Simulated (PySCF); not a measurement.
Be(GeH3)2 (BeGe₂H₆), SMILES [Be]([GeH3])[GeH3]. Heavy atoms are numbered as in [Be:1]([GeH3:2])[GeH3:6]. Hydrogens are named by the atom that carries them.

Geometry optimised at PBE-D3(BJ)/def2-SVP. The structure was generated by enumeration; whether it is a known compound was not checked.

These are PBE0/pcSseg-1 (PySCF) values and carry that method's errors.

GIAO shieldings, no solvent; atoms alike by connectivity are averaged. δ = σ(ref) − σ: ⁷³Ge against GeH4 (σ = 1658.3 ppm); ¹H against TMS (σ = 31.56 ppm), references at their B3LYP-D3(BJ)/def2-TZVP geometries, non-relativistic.

```
nucleus       atoms  count  δ (ppm)
-------  ----------  -----  -------
⁷³Ge     Ge2 (GeH3)      2   -104.5
¹H         H on Ge2      6     3.46
```
